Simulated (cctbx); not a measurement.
# Symmetry from intensities

Cell: a = 4.1310 Å, b = 4.1310 Å, c = 11.0400 Å, α = 90.00°, β = 90.00°, γ = 90.00°. Expected content of the cell: Ce2 Ga4 Zn4.

Simulated single-crystal data (cctbx): Mo Kα, λ = 0.71073 Å, to d = 0.8 Å, 50 % of the full sphere, strongest reflection 20000 counts, noise from counting, a 4 % proportional error and a noise floor of 15 counts (s.d.); no absorption.

A first pass over the reflections prints:

```text
752 reflections to d = 0.802 A
centring   violations  <I/sigma> of those
    A        165 of   370      8.7
    B        157 of   359      8.5
    C        156 of   363      7.4
    I          0 of   375     -0.0
    R        211 of   505      8.1
    F        239 of   546      8.2
Laue class    unique    Rint  (classes that these axes allow; Friedel mates merged)
I 1 2/m 1         192   0.031
I 1 1 2/m         188   0.029
I 2/m 1 1         194   0.033
I m m m           125   0.033
I 4/m             103   0.033
I 4/m m m          75   0.035
space group    extra absences  I>4sigma  <I/sigma>
I 4 2 2                 0          0         -  acentric
I 4 m m                 0          0         -  acentric
I -4 m 2                0          0         -  acentric
I -4 2 m                0          0         -  acentric
I 4/m m m               0          0         -  centric
Wilson B = 0.50 A^2   <|E^2-1|> = 0.742 (0.968 centric, 0.736 acentric)   E^2>4: 0.0 %
shell (A)         n   <I/sigma>
 5.52 - 1.45     13     32.8
 1.45 - 1.15     14     32.9
 1.15 - 1.01     12     29.9
 1.01 - 0.92     13     34.4
 0.92 - 0.85      9     29.3
 0.85 - 0.80     14     31.8
```

**Question.** What are the lattice type, the Laue class and the likely space group?

The reflections that I centring forbids are absent (⟨I/σ⟩ near 0), so the lattice is I.

Rint stays low (0.029 to 0.035) up to I 4/m m m, the highest class in these axes.

5 settings pass the absence test. No glide or screw absences show, which leaves I 4 2 2, I 4 m m, I -4 m 2, I -4 2 m and I 4/m m m.

⟨|E²−1|⟩ = 0.742 leans to a non-centrosymmetric structure. Here that hint misleads: the statistic assumes many like atoms on general positions, and few, heavy or special-position atoms break it. The Wilson B of 0.50 Å² means U ≈ 0.0063 Å².

The true group is I4/mmm (no. 139), Laue class 4/mmm, centrosymmetric. The tables only narrow the choice to the tied entries; cell content, site symmetry and trial solutions must settle it.

The model was made for the exercise: a known structure type with other elements put in, its volume estimated, not relaxed; displacement parameters are assumed.

Run time: 0.3 s on 1 thread of Arm Neoverse V2, shared host (cctbx, space-group search, CeZn2Ga2).

[Logs are printed without paths, hosts, clocks, repeated set-up lines and the standing remarks that a program may print on its own settings, such as how far it seeks lower states.]
